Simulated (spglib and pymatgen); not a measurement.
Ni3Se4: monoclinic, a = 12.0427 Å, b = 3.6280 Å, c = 6.1442 Å, α = 90.00°, β = 119.99°, γ = 90.00°.

**Question.** Compute d for (-1 3 1) and (332) and their interplanar angle.

**Answer.** d(-1 3 1) = 1.187 Å, d(332) = 0.992 Å, angle between normals 30.0°; both lie in the zone [3 5 -12].

**Question.** Give the spacings of the planes (0 1 -1) and (031) and the angle between them.

**Answer.** d(0 1 -1) = 2.998 Å, d(031) = 1.179 Å, angle between normals 47.1°; both lie in the zone [100].

**Question.** Give the spacings of the planes (133) and (013) and the angle between them.

**Answer.** d(133) = 0.969 Å, d(013) = 1.594 Å, angle between normals 27.8°; both lie in the zone [6 -3 1].

Structure: Materials Project mp-573, relaxed with DFT. Worked out with spglib and pymatgen to 0.01 Å.
